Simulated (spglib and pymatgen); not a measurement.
The cell below is in an arbitrary setting: basis, origin, orientation and order of atoms are not standard.

```
CELL_PARAMETERS angstrom
      1.38596    -0.39284    11.85355
      3.30849    -4.96202     3.45825
      3.63972     1.56901     5.64074
ATOMIC_POSITIONS crystal
  Co 0.47142 0.42918 0.35796
  Cr 0.09600 0.05376 0.35796
  Cr 0.09600 0.05376 0.85964
  Cr 0.09600 0.55544 0.35796
  Cr 0.59768 0.05376 0.85628
  Ni 0.72142 0.67918 0.35796
  S  0.85198 0.28750 0.35796
  S  0.85198 0.80974 0.35796
  S  0.86271 0.29875 0.83624
  S  0.32974 0.80974 0.88020
  S  0.34099 0.82047 0.35796
  S  0.85198 0.80974 0.83572
  S  0.34099 0.29875 0.87968
  S  0.34099 0.29875 0.35796
```

**Question.** Determine the space group and list the independent atoms.

**Answer.** Cubic, point group -43m, Pearson symbol cF56; the primitive cell holds 14 atoms. Sites, in one of the equivalent choices of origin:

Space group F-43m (No. 216); a = 9.750 Å, b = 9.750 Å, c = 9.750 Å, α = 90.00°, β = 90.00°, γ = 90.00°

```csv
atom,site,symmetry,x,y,z
Cr,16e,.3m,0.1254,0.1254,0.1254
Co,4d,-43m,0.7500,0.7500,0.7500
Ni,4b,-43m,0.5000,0.5000,0.5000
S,16e,.3m,0.8804,0.8804,0.8804
S,16e,.3m,0.3694,0.3694,0.3694
```

The structure is the DFT-relaxed one (GGA, GGA+U or r2SCAN) of Materials Project entry mp-1226342. By spglib and pymatgen, symprec 0.01 Å.
